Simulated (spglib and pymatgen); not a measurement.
CaMgPd: orthorhombic, a = 7.3259 Å, b = 4.3217 Å, c = 8.4862 Å, α = 90.00°, β = 90.00°, γ = 90.00°.

Task: Compute d for (3 -1 3) and (-2 1 2) and their interplanar angle.

Result: d(3 -1 3) = 1.700 Å, d(-2 1 2) = 2.334 Å, angle between normals 109.0°; both lie in the zone [-5 -12 1].

Task: Compute d for (-2 1 2) and (2 -2 3) and their interplanar angle.

Result: d(-2 1 2) = 2.334 Å, d(2 -2 3) = 1.555 Å, angle between normals 110.9°; both lie in the zone [7 10 2].

Task: Give the spacings of the planes (-2 1 3) and (-1 2 -1) and the angle between them.

Result: d(-2 1 3) = 1.988 Å, d(-1 2 -1) = 2.013 Å, angle between normals 65.7°; both lie in the zone [-7 -5 -3].

Structure: Materials Project mp-1102662, relaxed with DFT. Analysis: spglib and pymatgen, 0.01 Å.
